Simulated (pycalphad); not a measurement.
# Effect of Mo content in Ti-Mo

Source of the numbers: pycalphad with the COST 507 light-alloy database (1999); pressure 1 atm. The database dates from 1999; later assessments differ in places, in temperatures and in the compounds included. Amounts are mole fractions of atoms. Diffusion is slow at the low end, where real alloys seldom reach equilibrium.

### Question
One of these alloys has its liquidus at 2152 K, its solidus at 2076 K, and holds bcc 1.00 at 925 K. Which?
A) Ti-35.44Mo (wt.%)
B) Ti-48.83Mo (wt.%)
C) Ti-60.19Mo (wt.%)
D) Ti-92.49Mo (wt.%)

### Answer
A, Ti-35.44Mo (wt.%). The others: Ti-48.83Mo (wt.%), liquidus 2276, solidus 2160; Ti-60.19Mo (wt.%), liquidus 2396, solidus 2256; Ti-92.49Mo (wt.%), liquidus 2794, solidus 2735
